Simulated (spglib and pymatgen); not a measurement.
Space group Immm (No. 71); a = 3.8921 Å, b = 6.5747 Å, c = 12.8506 Å, α = β = γ = 90.00°

```json
[
 {"atom": "Sc", "site": "4j", "symmetry": "mm2", "x": "0.0000", "y": "0.5000", "z": "0.1268"},
 {"atom": "Sc", "site": "2a", "symmetry": "mmm", "x": "0.0000", "y": "0.0000", "z": "0.0000"},
 {"atom": "Ni", "site": "8l", "symmetry": "m..", "x": "0.0000", "y": "0.3036", "z": "0.3221"},
 {"atom": "Ge", "site": "4i", "symmetry": "mm2", "x": "0.0000", "y": "0.0000", "z": "0.2190"},
 {"atom": "Ge", "site": "4h", "symmetry": "m2m", "x": "0.0000", "y": "0.1956", "z": "0.5000"}
]
```

In the conventional cell, repeated periodically, the Sc atom at (0.0000, 0.5000, 0.1268) of the first cell is replaced by Y; no atom relaxes.

### Question
What space group results, and how do the sites split?

### Answer
Orthorhombic, point group mm2 (order 4, from 8), Pearson symbol oP22. Sites in one of the equivalent settings:

Space group Pmm2 (No. 25); a = 3.8921 Å, b = 6.5747 Å, c = 12.8506 Å, α = β = γ = 90.00°

```csv
atom,site,symmetry,x,y,z
Sc,1b,mm2,0.0000,0.5000,0.8732
Sc,1c,mm2,0.5000,0.0000,0.6268
Sc,1a,mm2,0.0000,0.0000,0.0000
Ni,2g,m..,0.0000,0.3036,0.6779
Ni,2h,m..,0.5000,0.1964,0.8221
Ge,1a,mm2,0.0000,0.0000,0.7810
Ge,1d,mm2,0.5000,0.5000,0.7190
Ge,2h,m..,0.5000,0.3044,0.0000
Sc,1c,mm2,0.5000,0.0000,0.3732
Y,1b,mm2,0.0000,0.5000,0.1268
Sc,1d,mm2,0.5000,0.5000,0.5000
Ni,2h,m..,0.5000,0.1964,0.1779
Ni,2g,m..,0.0000,0.3036,0.3221
Ge,1d,mm2,0.5000,0.5000,0.2810
Ge,1a,mm2,0.0000,0.0000,0.2190
Ge,2g,m..,0.0000,0.1956,0.5000
```

Structure: Materials Project mp-22490, relaxed with DFT. Analysis: spglib and pymatgen, 0.01 Å.
